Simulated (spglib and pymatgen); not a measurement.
# NbCrFe in Amm2

Space group Amm2 (No. 38); a = 7.803 Å, b = 4.828 Å, c = 8.493 Å, α = 90.00°, β = 90.00°, γ = 90.00°

```json
[
 {"atom": "Nb", "site": "4c", "symmetry": ".m.", "x": "0.1924", "y": "0.0000", "z": "0.6668"},
 {"atom": "Nb", "site": "4c", "symmetry": ".m.", "x": "0.3147", "y": "0.0000", "z": "0.3342"},
 {"atom": "Cr", "site": "4c", "symmetry": ".m.", "x": "0.2591", "y": "0.0000", "z": "0.0009"},
 {"atom": "Cr", "site": "4d", "symmetry": "m..", "x": "0.0000", "y": "0.2441", "z": "0.4142"},
 {"atom": "Fe", "site": "2a", "symmetry": "mm2", "x": "0.0000", "y": "0.0000", "z": "0.1708"},
 {"atom": "Fe", "site": "4e", "symmetry": "m..", "x": "0.5000", "y": "0.2564", "z": "0.0847"},
 {"atom": "Fe", "site": "2b", "symmetry": "mm2", "x": "0.5000", "y": "0.5000", "z": "0.3275"}
]
```

All Fe atoms are moved by 0.15 Å along [001], the rest is kept.

Which space group has the crystal after this change?

Orthorhombic, point group mm2 (order 4, from 4), Pearson symbol oS24. Geometry alone; nothing is said of energy. Sites in one of the equivalent settings:

Space group Amm2 (No. 38); a = 7.803 Å, b = 4.828 Å, c = 8.493 Å, α = β = γ = 90.00°

```csv
atom,site,symmetry,x,y,z
Nb,4c,.m.,0.1924,0.0000,0.6668
Nb,4c,.m.,0.3147,0.0000,0.3342
Cr,4c,.m.,0.2591,0.0000,0.0009
Cr,4d,m..,0.0000,0.2441,0.4142
Fe,2a,mm2,0.0000,0.0000,0.1885
Fe,4e,m..,0.5000,0.2564,0.1024
Fe,2b,mm2,0.5000,0.5000,0.3451
```

Structure: Materials Project mp-1220546, relaxed with DFT. Analysis: spglib and pymatgen, 0.01 Å.
